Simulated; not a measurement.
Variants of one calculation on TaSi (P1, 2 atoms in the cell)

```
CELL_PARAMETERS angstrom
      3.13304     0.00000     0.00000
      0.00000     3.13304     0.00000
      0.00000     0.00000     3.13304
ATOMIC_POSITIONS crystal
  Ta 0.00439 0.99719 0.99610
  Si 0.49561 0.50281 0.50390
```

Base run A: LDA (PW92), harder PAW files (source: dft) made with PBE, self-consistent single point.

Its settings: basis.ecutwfc = 520 eV; kpoints.mp_grid.grid = 11 11 11; hamiltonian.xc = lda; hamiltonian.pseudopotentials = {kind: paw, source: dft}; scf.occupations.method = gaussian; scf.occupations.width = 0.1 eV.

The starting cell was generated: these elements placed on a structure prototype, without a prior relaxation; it need not be a known phase or ordering of this composition. Its atoms were displaced at random. Spin polarisation is off. In the base run, with a pressure of about -6 GPa the cell is away from its equilibrium volume at this level. The program's pressure includes its estimate of the finite-basis (Pulay) stress.

ΔF is the free energy per atom less that of run A. 

Runs:
- B: scf.occupations.method: gaussian → methfessel_paxton; scf.occupations.width: 0.1 eV → 0.3 eV
- C: scf.occupations.width: 0.1 eV → 0.03 eV
- D: scf.convergence.dr2_threshold: default (1e-07 eV) → 1e-12 eV
- E: kpoints.mp_grid.grid: 11 11 11 → 10 10 10; kpoints.mp_grid.shift: default → 0.5 0.5 0.5
- F: scf.mixing.algorithm: default (the program chose MSR1) → anderson; scf.mixing.beta: default → 0.7
- G: scf.algorithm: default → direct_min
- H: scf.mixing.algorithm: default (the program chose MSR1) → broyden

```tsv
run	ΔF (meV/atom)	pressure (GPa)	largest force (eV/Å)	k-points
A	0.00	-5.56	0.232	666
B	2.9	-5.50	0.232	666
C	0.98	-5.57	0.231	666
D	0.00	-5.56	0.232	666
E	5.6	-5.37	0.234	500
F	0.00	-5.56	0.232	666
G	0.00	-5.56	0.232	666
H	0.00	-5.56	0.232	666
```

Run B against A: The free energy rises by 2.9 meV/atom, the pressure moves little (-5.56 to -5.50 GPa) and the largest force stays at 0.232 eV/Å.

Run E against A: The free energy goes up by 5.6 meV/atom, the pressure goes from -5.56 to -5.37 GPa and the largest force hardly changes (0.232 to 0.234 eV/Å).

Run H against A: The free energy stays essentially unchanged (within 1 meV/atom), the pressure stays at -5.56 GPa and the largest force stays at 0.232 eV/Å.

Keys are those of the program.
